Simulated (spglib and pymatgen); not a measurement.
LaZnPd in Pnma

Space group Pnma (No. 62); a = 7.2716 Å, b = 4.4424 Å, c = 8.2123 Å, α = β = γ = 90.00°

```
atom  site  symmetry       x       y       z
----  ----  --------  ------  ------  ------
La      4c       .m.  0.0323  0.2500  0.3044
Zn      4c       .m.  0.1538  0.2500  0.9294
Pd      4c       .m.  0.2286  0.7500  0.1068
```

Task: Generate every atomic position in the conventional cell.

Result: 12 atoms, in fractional coordinates:

```
atom       x       y       z
----  ------  ------  ------
La    0.0323  0.2500  0.3044
La    0.4677  0.7500  0.8044
La    0.5323  0.2500  0.1956
La    0.9677  0.7500  0.6956
Zn    0.1538  0.2500  0.9294
Zn    0.3462  0.7500  0.4294
Zn    0.6538  0.2500  0.5706
Zn    0.8462  0.7500  0.0706
Pd    0.2286  0.7500  0.1068
Pd    0.2714  0.2500  0.6068
Pd    0.7286  0.7500  0.3932
Pd    0.7714  0.2500  0.8932
```

Structure: Materials Project mp-1102763, relaxed with DFT. By spglib and pymatgen, symprec 0.01 Å.
